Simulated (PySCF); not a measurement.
Gas-phase reaction: 2 TeF4 + C2F4 → 2 TeF6 + 2 C

Method: PySCF energies (xtb for GFN2) plus ideal-gas RRHO corrections (1 bar). † marks an energy on the PBE0/def2-TZVP geometry and frequencies; other levels use their own. CCSD(T) freezes the core. Open shells (unrestricted): C (multiplicity 3, electronic degeneracy 9); the rest are closed-shell singlets. GFN2 has no spin-polarisation term. Spin-orbit splitting is ignored; it lowers the true energy and changes the entropy of C. Te: scalar-relativistic def2 core potential, no spin-orbit coupling. CCSD(T) isn't extrapolated to the basis-set limit. The harmonic model lacks anharmonicity and excited electronic states, which grow with temperature; levels with a mode under 35 cm⁻¹ are left out. Warning, point group unlike the PBE0 one: TeF4 (GFN2-xTB).

ΔH° and ΔS° at 298 K: BLYP/def2-TZVP† 1384 kJ, 35 J/K; CCSD(T)/def2-SVP† 1327 kJ, 35 J/K; GFN2-xTB 1725 kJ, 119 J/K; HF/def2-TZVP† 895 kJ, 35 J/K; M06-2X/def2-TZVP† 1236 kJ, 35 J/K.

Task: With the heat capacities included, give log10 K (1 bar) at 500, 1200, 1600, 2000, 2500 K from BLYP/def2-TZVP†, CCSD(T)/def2-SVP†, GFN2-xTB, HF/def2-TZVP†, M06-2X/def2-TZVP†.

Result: 
```csv
T (K),BLYP/def2-TZVP†,CCSD(T)/def2-SVP†,GFN2-xTB,HF/def2-TZVP†,M06-2X/def2-TZVP†
500,-142.6,-136.6,-173.8,-91.5,-127.1
1200,-57.6,-55.1,-67.8,-36.3,-51.1
1600,-42.3,-40.4,-48.7,-26.3,-37.4
2000,-33.1,-31.6,-37.2,-20.3,-29.2
2500,-25.7,-24.5,-28.0,-15.5,-22.6
```
